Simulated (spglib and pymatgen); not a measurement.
Space group P2₁/c (No. 14); a = 4.472 Å, b = 10.042 Å, c = 12.199 Å, α = 90.00°, β = 110.99°, γ = 90.00°

```json
[
 {"atom": "As", "site": "4e", "symmetry": "1", "x": "0.3622", "y": "0.3200", "z": "0.0169"},
 {"atom": "As", "site": "4e", "symmetry": "1", "x": "0.0800", "y": "0.1927", "z": "0.2336"},
 {"atom": "S", "site": "4e", "symmetry": "1", "x": "0.0555", "y": "0.7882", "z": "0.1206"},
 {"atom": "S", "site": "4e", "symmetry": "1", "x": "0.1570", "y": "0.3886", "z": "0.1541"},
 {"atom": "S", "site": "4e", "symmetry": "1", "x": "0.6025", "y": "0.1290", "z": "0.1001"}
]
```

Q: Do the factor-group analysis of the Γ-point phonons.

A: Point group 2/m, 20 atoms in the primitive cell, 60 modes. Γ = 15Ag + 15Bg + 15Au + 15Bu. Acoustic: Au + 2Bu. IR active: 14Au + 13Bu. Raman active: 15Ag + 15Bg. Silent: none. (Labels as in phonopy's character tables, standard setting.)

Coordinates from mp-641 of the Materials Project (computed, not measured). Worked out with spglib and pymatgen to 0.01 Å.
